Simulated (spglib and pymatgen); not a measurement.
Space group P6₃/m (No. 176); a = b = 6.8063 Å, c = 9.5226 Å, α = β = 90.00°, γ = 120.00°

```
atom  site  symmetry       x       y       z
----  ----  --------  ------  ------  ------
Si      6h       m..  0.2804  0.0641  0.2500
Bi      4f       3..  0.3333  0.6667  0.0282
O       6h       m..  0.1920  0.2473  0.2500
O      12i         1  0.4158  0.0753  0.1085
```

**Question.** List the spots of the zero-order Laue zone for the beam along [112].

**Answer.** one of each Friedel pair, out to 0.71 1/Å (kinematic intensities, thin crystal, no double diffraction; above 0.5 % of the strongest):

| hkl | g (1/Å) | d (Å) | I (%) |
|---|---|---|---|
| 1 -1 0 | 0.170 | 5.894 | 17 |
| 1 1 -1 | 0.312 | 3.205 | 23 |
| 2 -2 0 | 0.339 | 2.947 | 55 |
| 2 0 -1 | 0.355 | 2.815 | 18 |
| 0 2 -1 | 0.355 | 2.815 | 18 |
| 3 -1 -1 | 0.461 | 2.169 | 5.4 |
| 1 -3 1 | 0.461 | 2.169 | 2.2 |
| 3 -3 0 | 0.509 | 1.965 | 100 |
| 4 -2 -1 | 0.597 | 1.675 | 0.7 |
| 2 -4 1 | 0.597 | 1.675 | 0.7 |
| 2 2 -2 | 0.624 | 1.602 | 36 |
| 3 1 -2 | 0.647 | 1.546 | 45 |
| 1 3 -2 | 0.647 | 1.546 | 3.3 |
| 4 -4 0 | 0.679 | 1.474 | 9.0 |
| 4 0 -2 | 0.710 | 1.408 | 24 |
| 0 4 -2 | 0.710 | 1.408 | 24 |

Coordinates from mp-558672 of the Materials Project (computed, not measured). Worked out with spglib and pymatgen to 0.01 Å.
